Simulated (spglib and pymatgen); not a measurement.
This cell was written in a non-standard basis with a shifted origin.

```cif
data_Cu2O7Sr2TlY
_chemical_formula_sum 'Cu2 O7 Sr2 Tl1 Y1'
_space_group_name_H-M_alt 'P 1'
_space_group_IT_number 1
_cell_length_a 3.82516
_cell_length_b 12.77589
_cell_length_c 12.77589
_cell_angle_alpha 24.445
_cell_angle_beta 107.422
_cell_angle_gamma 90.000
loop_
_space_group_symop_operation_xyz
  'x, y, z'
loop_
_atom_site_label
_atom_site_type_symbol
_atom_site_fract_x
_atom_site_fract_y
_atom_site_fract_z
_atom_site_occupancy
Cu1 Cu 0.56652 0.48650 0.90419 1
Cu2 Cu 0.29012 0.48650 0.62779 1
O1 O 0.80842 0.98650 0.14609 1
O2 O 0.04822 0.98650 0.38589 1
O3 O 0.92832 0.98650 0.76599 1
O4 O 0.80842 0.48650 0.64609 1
O5 O 0.10233 0.48650 0.44000 1
O6 O 0.75431 0.48650 0.09198 1
O7 O 0.04822 0.48650 0.88589 1
Sr1 Sr 0.13453 0.98650 0.97220 1
Sr2 Sr 0.72211 0.98650 0.55978 1
Tl1 Tl 0.92832 0.48650 0.26599 1
Y1 Y 0.42832 0.98650 0.26599 1
```

Q: Find the space group, the conventional cell and the occupied Wyckoff positions.

A: Tetragonal, point group 4/mmm, Pearson symbol tP13; the primitive cell holds 13 atoms. Sites, in one of the equivalent choices of origin:

Space group P4/mmm (No. 123); a = 3.825 Å, b = 3.825 Å, c = 12.190 Å, α = 90.00°, β = 90.00°, γ = 90.00°

```json
[
 {"atom": "Sr", "site": "2h", "symmetry": "4mm", "x": "0.5000", "y": "0.5000", "z": "0.2062"},
 {"atom": "Y", "site": "1d", "symmetry": "4/mmm", "x": "0.5000", "y": "0.5000", "z": "0.5000"},
 {"atom": "Tl", "site": "1a", "symmetry": "4/mmm", "x": "0.0000", "y": "0.0000", "z": "0.0000"},
 {"atom": "Cu", "site": "2g", "symmetry": "4mm", "x": "0.0000", "y": "0.0000", "z": "0.3618"},
 {"atom": "O", "site": "4i", "symmetry": "2mm.", "x": "0.0000", "y": "0.5000", "z": "0.3801"},
 {"atom": "O", "site": "2g", "symmetry": "4mm", "x": "0.0000", "y": "0.0000", "z": "0.1740"},
 {"atom": "O", "site": "1c", "symmetry": "4/mmm", "x": "0.5000", "y": "0.5000", "z": "0.0000"}
]
```

Coordinates from mp-9117 of the Materials Project (computed, not measured). Analysis: spglib and pymatgen, 0.01 Å.
